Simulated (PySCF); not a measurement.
Input for PySCF: R-B3LYP/6-31G* on C4H10O (SMILES CCOCC).

```python
from pyscf import gto, scf, dft, mp
from pyscf.data.elements import chemcore

mol = gto.M(
    atom='''
    C     1.77527933    0.32197791   -0.04190436
    C     1.08910625   -0.99901448    0.27650031
    O    -0.23399442   -0.85705234    0.76437085
    C    -1.20759802   -0.45763433   -0.19283335
    C    -1.69514492    0.96024132    0.05587272
    H     2.81364068    0.14381545   -0.33137531
    H     1.76667497    0.97639729    0.83099483
    H     1.28544384    0.84191088   -0.86697120
    H     1.63199010   -1.51976236    1.06717290
    H     1.09323986   -1.64932281   -0.60901558
    H    -2.04527256   -1.15682021   -0.10977584
    H    -0.80407441   -0.55487054   -1.20728462
    H    -2.49905336    1.21362243   -0.63976621
    H    -0.89003110    1.68507634   -0.06838623
    H    -2.08020622    1.05143543    1.07240112
    ''',
    basis='6-31g*',
    cart=True,
    charge=0, spin=0, verbose=3, max_memory=1800)
mf = dft.RKS(mol, xc='b3lyp')
mf.conv_tol = 1e-8
mf.max_cycle = 100
mf.kernel()
if not mf.converged:
    mf = mf.newton().run(mf.mo_coeff, mf.mo_occ)
```

Output:

```
converged SCF energy = -233.65809234596
```

Self-consistency was reached.

Cost: around 3 core-seconds (rough).
